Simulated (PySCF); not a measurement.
Gas-phase reaction: 2 SnHCl3 + H2 ⇌ 2 SnH2Cl2 + 2 Cl

Energies from PySCF (xtb for GFN2), thermal terms from the rigid-rotor harmonic-oscillator model, ideal gas at 1 bar. † marks an energy on the PBE0/def2-TZVP geometry and frequencies; other levels use their own. MP2 and CCSD(T) freeze the core. Open shells (unrestricted): Cl (multiplicity 2, electronic degeneracy 6); the rest are closed-shell singlets. GFN2 has no spin-polarisation term. Spin-orbit splitting is ignored; it lowers the true energy and changes the entropy of Cl. B3LYP is the form with VWN-RPA correlation. Sn: scalar-relativistic def2 core potential, no spin-orbit coupling. SnHCl3, SnH2Cl2: computed as isolated molecules; such fragments, hydroxides, amides, oligomers or adducts are transient or little studied in the gas. MP2 isn't extrapolated to the basis-set limit; its ΔH°(298 K) is 534.4 kJ in def2-SVP and 583.8 kJ in def2-TZVPP. CCSD(T) isn't extrapolated to the basis-set limit; its ΔH°(298 K) is 502.6 kJ in def2-SVP and 540.2 kJ in def2-TZVPP. The harmonic model lacks anharmonicity and excited electronic states, which grow with temperature; levels with a mode under 35 cm⁻¹ are left out. Soft modes under 120 cm⁻¹ make the harmonic entropy rough for SnHCl3, SnH2Cl2.

```
level                ΔE electronic, kJ  ΔH°(298 K), kJ  ΔS°(298 K), J/K  ΔG°(800 K), kJ
-------------------  -----------------  --------------  ---------------  --------------
B3LYP/def2-TZVP†                   535             535              144             422
CCSD(T)/def2-SVP†                  502             503              144             390
CCSD(T)/def2-TZVPP†                540             540              144             428
GFN2-xTB                           518             518              134             413
M06-2X/def2-TZVP†                  591             591              144             478
MP2/def2-SVP†                      534             534              144             422
PBE/def2-SVP                       568             567              142             456
PBE0/def2-SVP†                     542             542              144             429
ωB97M-V/def2-TZVP†                 570             570              144             457
```
ΔH° is lowest at CCSD(T)/def2-SVP† and highest at M06-2X/def2-TZVP†. No reference value is set beside these.
